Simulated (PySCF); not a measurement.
Gas-phase reaction: 2 SiF₂ + H₂ → SiHF + SiHF₃

Method: PySCF energies (xtb for GFN2) plus ideal-gas RRHO corrections (1 bar). † marks an energy on the PBE0/def2-TZVP geometry and frequencies; other levels use their own. MP2 freezes the core. 6-31G* has spherical d functions here. All species are closed-shell singlets. B3LYP is the form with VWN-RPA correlation. SiHF: computed as isolated molecules; such fragments, hydroxides, amides, oligomers or adducts are transient or little studied in the gas. MP2 isn't extrapolated to the basis-set limit.

```
level               ΔH°(298 K), kJ
------------------  --------------
B3LYP/6-31G*                   -80
B3LYP/def2-TZVP†                 ?
BLYP/def2-TZVP†                -54
GFN2-xTB                      -192
HF/def2-TZVP†                    ?
M06-2X/def2-TZVP†              -94
MP2/def2-TZVPP†               -104
r2SCAN/def2-TZVP†                ?
ωB97M-V/def2-TZVP†               ?
ωB97X-V/def2-TZVP†            -100
```

Q: Complete the blanks.

A: 
- B3LYP/def2-TZVP†, ΔH°(298 K), kJ: -79
- HF/def2-TZVP†, ΔH°(298 K), kJ: -131
- r2SCAN/def2-TZVP†, ΔH°(298 K), kJ: -104
- ωB97M-V/def2-TZVP†, ΔH°(298 K), kJ: -79
